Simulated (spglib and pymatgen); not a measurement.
Space group F-43m (No. 216); a = 7.1418 Å, b = 7.1418 Å, c = 7.1418 Å, α = 90.00°, β = 90.00°, γ = 90.00°

```csv
atom,site,symmetry,x,y,z
Tb,4d,-43m,0.7500,0.7500,0.7500
Ho,4a,-43m,0.0000,0.0000,0.0000
Co,16e,.3m,0.3749,0.3749,0.3749
```

All Tb atoms are moved by 0.15 Å along [001], the rest is kept.

Q: Which space group has the crystal after this change?

A: Orthorhombic, point group mm2 (order 4, from 24), Pearson symbol oI12. Geometry alone; nothing is said of energy. Sites in one of the equivalent settings:

Space group Imm2 (No. 44); a = b = 5.050 Å, c = 7.142 Å, α = β = γ = 90.00°

```tsv
atom	site	symmetry	x	y	z
Tb	2b	mm2	0.5000	0.0000	0.2290
Ho	2a	mm2	0.0000	0.0000	0.0000
Co	4d	m..	0.0000	0.2502	0.3749
Co	4c	.m.	0.2498	0.5000	0.1251
```

Coordinates from mp-1217482 of the Materials Project (computed, not measured). Worked out with spglib and pymatgen to 0.01 Å.
